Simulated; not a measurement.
# Pt(111) / 1 layer Ag(111) / Pt(111): resistance against film thickness, part 2 of 2

Aim: what a thin film of another metal adds to the resistance, first Pt(111) / 1 layer Ag(111) / Pt(111).

unnamed code; plane-wave DFT, LDA, PAW files; ballistic transport by layer matching (Landauer), zero bias.

So far. Step 5 (With 7 layers, k-mesh 15×15×1, film layers 7): The conductance of the junction is 5.2e14 S/m², 3.0 % under the 5.3e14 S/m² of the last finished run, within the error estimates, leads' steps apart, of 4 and 4 %.

## 6. With 9 layers, k-mesh 15×15×1, film layers 9

The stack now holds 9 film layers; the k-mesh follows the cell, and the energies span -0.27 to 0.27 eV.

System of this step: Pt(111) / 9 layers Ag(111) / Pt(111). The cell holds 17 atoms: 8 Pt and 9 Ag. Cell: a = 2.773 Å, b = 2.773 Å, c = 41.195 Å, α = 88.1°, β = 91.9°, γ = 120.0°. It derives from Pt and Ag. Regions: lead, 8 atoms (8 Pt); films, 9 atoms (9 Ag). The structure is stacked along c, and the current runs across the ab planes.

input.yaml

```yaml
crystal:
  lattice:
    - [2.7731313745, 0.0, 0.0]
    - [-1.3865656872, 2.4016022183, 0.0]
    - [-1.3865656872, 0.8005340728, 41.163961303]
  atoms:
    - { symbol: Pt, position: [0.0091676158, 0.9908323842, 0.0275028473] }
    - { symbol: Pt, position: [0.3608361807, 0.6391638193, 0.082508542] }
    - { symbol: Pt, position: [0.7125047455, 0.2874952545, 0.1375142366] }
    - { symbol: Pt, position: [0.0641733104, 0.9358266896, 0.1925199312] }
    - { symbol: Ag, position: [0.4170437862, 0.5829562138, 0.2511313587] }
    - { symbol: Ag, position: [0.771116173, 0.228883827, 0.313348519] }
    - { symbol: Ag, position: [0.1251885598, 0.8748114402, 0.3755656794] }
    - { symbol: Ag, position: [0.4792609466, 0.5207390534, 0.4377828397] }
    - { symbol: Ag, position: [0.8333333333, 0.1666666667, 0.5] }
    - { symbol: Ag, position: [0.1874057201, 0.8125942799, 0.5622171603] }
    - { symbol: Ag, position: [0.5414781069, 0.4585218931, 0.6244343206] }
    - { symbol: Ag, position: [0.8955504937, 0.1044495063, 0.686651481] }
    - { symbol: Ag, position: [0.2496228804, 0.7503771196, 0.7488686413] }
    - { symbol: Pt, position: [0.6024933563, 0.3975066437, 0.8074800688] }
    - { symbol: Pt, position: [0.9541619211, 0.0458380789, 0.8624857634] }
    - { symbol: Pt, position: [0.305830486, 0.694169514, 0.917491458] }
    - { symbol: Pt, position: [0.6574990509, 0.3425009491, 0.9724971527] }
kpoints:
  mp_grid: { grid: [15, 15, 1] }
hamiltonian:
  xc: lda
scf:
  occupations: { method: fermi_dirac, width: 0.1 }
output:
  transmission:
    leads: [[0, 1]]
    kmesh: [30, 30]
    e_range: [-0.27, 0.27]
    de: 0.036
  write_potential: true
  write_density: true
  volumetric_format: npy
```

Run with:

```bash
$ dft run input.yaml --threads 4 --pin off --max-ram 8192MiB --backend cpu --events-out ev --progress --plain --runs-dir out
```

Wall time 4.6 min (4 threads of Arm Neoverse V2, shared host); peak memory 2.6 GiB; 13 min of CPU time.

Numbers from this step:

- free energy: -165082.8739 eV
- energy at zero smearing: -165082.6323 eV
- Fermi energy: 19.58 eV
- step of the lead's potential: 4 meV
- estimated errors of the lead's conductance: 0, 2.8, 2.8 % (band edges, k-mesh, distance from neutral)
- conductance of the junction: 5.19e14 S/m²
- junction conductance per cell: 0.4463 G₀
- estimated errors of the junction's conductance: 0.3, 0.3, 5.3, 3.4, 1.2 % (energy step, band edges, k-mesh, leads' steps, distance from neutral)
- area resistance that the stack adds (contact term taken off, spin by spin): 1.430 fΩ m²

Per spin. Transmission, zone mean against energy, zero at the Fermi level:

```
energy (eV)  transmission, zone mean
     -0.270                    0.510
     -0.234                    0.525
     -0.198                    0.524
     -0.162                    0.538
     -0.126                    0.518
     -0.090                    0.488
     -0.054                    0.462
     -0.018                    0.445
      0.018                    0.436
      0.054                    0.433
      0.090                    0.429
      0.126                    0.453
      0.162                    0.454
      0.198                    0.484
      0.234                    0.493
      0.270                    0.474
```

The conductance of the junction is 5.2e14 S/m², 0.72 % over the 5.2e14 S/m² of the last finished run, within the error estimates, leads' steps apart, of 4 and 5.3 %.

## 7. All levels side by side

Times are for 4 threads of Arm Neoverse V2, shared host. The series side by side:

```
no.  film layers  area resistance that the stack adds (contact term taken off, spin by spin) (fΩ m²)  conductance of the junction (S/m²)     time  memory (GiB)
  1            1                                                                              0.9107                             7.11e14     93 s          0.85
  2            3                                                                               1.266                             5.68e14  2.2 min           1.2
  3            5                                                                               1.385                             5.32e14  3.4 min           1.6
  4            7                                                                               1.444                             5.16e14     73 s           1.4
  5            9                                                                               1.430                             5.19e14  4.6 min           2.6
```

## 8. With 3 layers

The run is repeated with changed settings as a check of sensitivity.

This step: plane-wave DFT, LDA, PAW files; ballistic transport by layer matching (Landauer), zero bias; changed: kpoints.mp_grid.shift = [0.5, 0.5, 0.0], kpoints.mp_grid.grid = [5, 5, 1].

System of this step: Pt(111) / 3 layers Ag(111) / Pt(111). The cell holds 11 atoms: 8 Pt and 3 Ag. Cell: a = 2.773 Å, b = 2.773 Å, c = 25.847 Å, α = 86.9°, β = 93.1°, γ = 120.0°. It derives from Pt and Ag. Regions: lead, 8 atoms (8 Pt); films, 3 atoms (3 Ag). The structure is stacked along c, and the current runs across the ab planes.

input.yaml

```yaml
crystal:
  lattice:
    - [2.7731313745, 0.0, 0.0]
    - [-1.3865656872, 2.4016022183, 0.0]
    - [-1.3865656872, 0.8005340728, 25.7973326248]
  atoms:
    - { symbol: Pt, position: [0.0146284651, 0.9853715349, 0.0438853954] }
    - { symbol: Pt, position: [0.3772187287, 0.6227812713, 0.1316561862] }
    - { symbol: Pt, position: [0.7398089924, 0.2601910076, 0.2194269771] }
    - { symbol: Pt, position: [0.102399256, 0.897600744, 0.3071977679] }
    - { symbol: Ag, position: [0.4669073696, 0.5330926304, 0.4007221089] }
    - { symbol: Ag, position: [0.8333333333, 0.1666666667, 0.5] }
    - { symbol: Ag, position: [0.199759297, 0.800240703, 0.5992778911] }
    - { symbol: Pt, position: [0.5642674107, 0.4357325893, 0.6928022321] }
    - { symbol: Pt, position: [0.9268576743, 0.0731423257, 0.7805730229] }
    - { symbol: Pt, position: [0.2894479379, 0.7105520621, 0.8683438138] }
    - { symbol: Pt, position: [0.6520382015, 0.3479617985, 0.9561146046] }
kpoints:
  mp_grid: { grid: [5, 5, 1], shift: [0.5, 0.5, 0.0] }
hamiltonian:
  xc: lda
scf:
  occupations: { method: fermi_dirac, width: 0.1 }
output:
  transmission:
    leads: [[0, 1]]
    kmesh: [30, 30]
    e_range: [-0.27, 0.27]
    de: 0.036
  write_potential: true
  write_density: true
  volumetric_format: npy
```

Wall time 2.1 min (4 threads); peak memory 0.7 GiB.

Residual by cycle:

cycle, log10 residual and a bar from the least value:
```
        1        0.1 ##############################
        2       -0.2 #############################
        3       -1.0 #########################
        4       -1.7 ######################
        5       -3.5 ###############
        6       -4.5 ###########
        7       -5.3 ########
        8       -6.0 #####
        9       -7.3
```

The run finished with changed settings (kpoints.mp_grid.shift = [0.5, 0.5, 0.0] and kpoints.mp_grid.grid = [5, 5, 1]); it serves as a test.

The two runs compared:

```
                                                                          quantity    this run   sound run  difference
                                                                  free energy (eV)  -120334.62  -120334.37      -0.258
                                                      energy at zero smearing (eV)  -120334.41  -120334.14      -0.270
                                                                 Fermi energy (eV)      21.228      21.151      0.0769
                                                step of the lead's potential (meV)         9.1         4.7        4.40
                                          ballistic conductance of the lead (S/m²)    1.954e15    2.015e15     -6.1e13
                                                    lead conductance per cell (G₀)      1.6798      1.7324     -0.0526
                                                conductance of the junction (S/m²)    5.864e14    5.676e14      1.9e13
                                                junction conductance per cell (G₀)     0.50403     0.48784      0.0162
area resistance that the stack adds (contact term taken off, spin by spin) (fΩ m²)      1.1938      1.2658     -0.0720
```

The two runs differ clearly in the step of the lead's potential: 9.1 meV against 4.7 meV.

## 9. Results

```yaml
area_resistance_1_layer: 0.911 fΩ m²
area_resistance_3_layers: 1.27 fΩ m²
area_resistance_5_layers: 1.38 fΩ m²
area_resistance_7_layers: 1.44 fΩ m²
area_resistance_9_layers: 1.43 fΩ m²
```

The stack adds 0.91 fΩ m² with 1 layer and 1.4 fΩ m² with 9. From 3 layers on no step exceeds the two runs' error estimates together, as expected where only the two interfaces scatter; half the mean, 0.69 fΩ m², is a rough coherent figure for one interface. Atoms sit on ideal sites and aren't relaxed. Spin-orbit coupling is left out, which matters for Pt. The program's estimate of the error from the leads' steps alone runs to 39 %, although the steps are small; only longer leads would test it. Ag(111) is compressed by 4.0 % in plane to fit Pt(111).

[Logs are printed without paths, hosts, clocks, repeated set-up lines and the standing remarks that a program may print on its own settings, such as how far it seeks lower states.]

[Hosts, paths, dates, database ids (printed as entryN), source tags and the programs' standing remarks are cut or masked in the printed files.]
